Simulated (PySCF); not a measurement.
Gas-phase reaction: 2 BaBr ⇌ 2 Ba + Br2

Method: PySCF energies plus ideal-gas RRHO corrections (1 bar). The comparison is the NASA 1993 polynomial table, which mixes measured and estimated data. † marks an energy on the PBE0/def2-TZVP geometry and frequencies. MP2 and CCSD(T) freeze the core. Open shells (unrestricted): BaBr (multiplicity 2); the rest are closed-shell singlets. Ba: scalar-relativistic def2 core potential, no spin-orbit coupling. Br: all electrons, no relativistic terms. MP2 isn't extrapolated to the basis-set limit. CCSD(T) isn't extrapolated to the basis-set limit. The table's entry may be an old estimate for BaBr (not checked at source).

MP2/def2-TZVPP† gives ΔH°(298 K) = 597.8 kJ.

Problem. What does CCSD(T)/def2-SVP† give, and where does the table lie?

Solution. CCSD(T)/def2-SVP†: 537.3 kJ. Table: 610.2 kJ.
